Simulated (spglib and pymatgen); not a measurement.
CdAu in P31m

Space group P31m (No. 157); a = b = 8.218 Å, c = 5.830 Å, α = β = 90.00°, γ = 120.00°

```csv
atom,site,symmetry,x,y,z
Cd,3c,..m,0.3525,0.3525,0.2088
Cd,3c,..m,0.6869,0.6869,0.9220
Cd,2b,3..,0.3333,0.6667,0.4905
Cd,1a,3.m,0.0000,0.0000,0.6570
Au,3c,..m,0.3601,0.3601,0.7084
Au,3c,..m,0.6904,0.6904,0.4240
Au,2b,3..,0.3333,0.6667,0.9847
Au,1a,3.m,0.0000,0.0000,0.1632
```

In the conventional cell, repeated periodically, the Cd atom at (0.3525, 0.3525, 0.2088) of the first cell is replaced by Sc; no atom relaxes.

Question: Give the symmetry of the changed crystal and its independent sites.

Answer: Monoclinic, point group m (order 2, from 6), Pearson symbol mS36. (No energy is implied.) Sites in one of the equivalent settings:

Space group Cm (No. 8); a = 8.218 Å, b = 14.233 Å, c = 5.830 Å, α = β = γ = 90.00°

```json
[
 {"atom": "Cd", "site": "4b", "symmetry": "1", "x": "0.3238", "y": "0.3238", "z": "0.2088"},
 {"atom": "Sc", "site": "2a", "symmetry": "m", "x": "0.3525", "y": "0.0000", "z": "0.2088"},
 {"atom": "Cd", "site": "4b", "symmetry": "1", "x": "0.1565", "y": "0.1565", "z": "0.9220"},
 {"atom": "Cd", "site": "2a", "symmetry": "m", "x": "0.1869", "y": "0.5000", "z": "0.9220"},
 {"atom": "Cd", "site": "4b", "symmetry": "1", "x": "0.0000", "y": "0.3333", "z": "0.4905"},
 {"atom": "Cd", "site": "2a", "symmetry": "m", "x": "0.0000", "y": "0.0000", "z": "0.6570"},
 {"atom": "Au", "site": "4b", "symmetry": "1", "x": "0.3199", "y": "0.3199", "z": "0.7084"},
 {"atom": "Au", "site": "2a", "symmetry": "m", "x": "0.3601", "y": "0.0000", "z": "0.7084"},
 {"atom": "Au", "site": "4b", "symmetry": "1", "x": "0.1548", "y": "0.1548", "z": "0.4240"},
 {"atom": "Au", "site": "2a", "symmetry": "m", "x": "0.1904", "y": "0.5000", "z": "0.4240"},
 {"atom": "Au", "site": "4b", "symmetry": "1", "x": "0.0000", "y": "0.3333", "z": "0.9846"},
 {"atom": "Au", "site": "2a", "symmetry": "m", "x": "0.0000", "y": "0.0000", "z": "0.1632"}
]
```

Coordinates from mp-16886 of the Materials Project (computed, not measured). Worked out with spglib and pymatgen to 0.01 Å.
